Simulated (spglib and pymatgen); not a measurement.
Ta3W in Fm-3m

Space group Fm-3m (No. 225); a = b = c = 6.5343 Å, α = β = γ = 90.00°

```tsv
atom	site	symmetry	x	y	z
Ta	8c	-43m	0.2500	0.2500	0.2500
Ta	4b	m-3m	0.5000	0.5000	0.5000
W	4a	m-3m	0.0000	0.0000	0.0000
```

The cell is strained by +2 % along [110]; perpendicular directions and fractional coordinates are kept.

Q: Which space group has the crystal after this change?

A: Orthorhombic, point group mmm (order 8, from 48), Pearson symbol oI8. Sites in one of the equivalent settings:

Space group Immm (No. 71); a = 4.620 Å, b = 4.713 Å, c = 6.534 Å, α = 90.00°, β = 90.00°, γ = 90.00°

```json
[
 {"atom": "Ta", "site": "4j", "symmetry": "mm2", "x": "0.0000", "y": "0.5000", "z": "0.2500"},
 {"atom": "Ta", "site": "2c", "symmetry": "mmm", "x": "0.0000", "y": "0.0000", "z": "0.5000"},
 {"atom": "W", "site": "2a", "symmetry": "mmm", "x": "0.0000", "y": "0.0000", "z": "0.0000"}
]
```

Structure: Materials Project mp-1187206, relaxed with DFT. Analysis: spglib and pymatgen, 0.01 Å.
